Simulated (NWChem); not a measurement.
C₄H₇N; SMILES NCCC#C

```xyz
12

C      0.5586    -2.2121    -0.1038
C     -0.1476    -1.2432     0.0726
C     -0.9711    -0.0546     0.2666
C     -0.3788     1.1968    -0.3834
N      0.8735     1.5513     0.2465
H      1.1734    -3.0801    -0.2536
H     -1.0868     0.1303     1.3480
H     -1.9784    -0.2437    -0.1408
H     -0.3179     1.0207    -1.4789
H     -1.0951     2.0228    -0.2387
H      1.2771     2.3734    -0.1965
H      1.5466     0.7954     0.1229
```
Atoms are numbered in this order, from 1.

Results from NWChem. Medium grid unless said otherwise, to which SCAN and Minnesota functionals are sensitive. All runs use the structure optimised with PBE0/def2-SVP. Total energies of different functionals are on different scales.

```json
[
 {"level": "PBE/def2-TZVP", "energy (Ha)": "-211.1116", "highest occupied level (eV)": "-5.47", "orbital gap (eV)": "5.35", "dipole (D)": "1.23"},
 {"level": "B3LYP/def2-TZVP", "energy (Ha)": "-211.4015", "highest occupied level (eV)": "-6.73", "orbital gap (eV)": "7.25", "dipole (D)": "1.25"},
 {"level": "TPSSh/def2-TZVP", "energy (Ha)": "-211.4046", "highest occupied level (eV)": "-6.17", "orbital gap (eV)": "6.64", "dipole (D)": "1.25"},
 {"level": "LDA (Slater exchange, VWN5)/def2-TZVP", "energy (Ha)": "-209.4803", "highest occupied level (eV)": "-5.58", "orbital gap (eV)": "5.24", "dipole (D)": "1.28"},
 {"level": "M06-2X/def2-TZVP", "energy (Ha)": "-211.2974", "highest occupied level (eV)": "-8.44", "orbital gap (eV)": "9.98", "dipole (D)": "1.28"}
]
```
